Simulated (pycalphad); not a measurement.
Computed with pycalphad from the COST 507 light-alloy database (1999), at 1 atm. These are 1990s assessments: newer ones move some temperatures and phases. Phase fractions are per mole of atoms.

**Question.** Give the equilibrium state of Al-32.9Sn (at.%) at 400 K.

**Answer.** FCC_A1, fraction 0.670, with <0.01 Sn at.%; BCT_A5, fraction 0.330, with 99.78 Sn at.%.

**Question.** Give the equilibrium state of Al-32.9Sn (at.%) at 625 K.

**Answer.** FCC_A1, fraction 0.644, with 0.03 Sn at.%; LIQUID, fraction 0.356, with 92.5 Sn at.%.

FCC_A1 is fcc; BCT_A5 is bct (Sn).
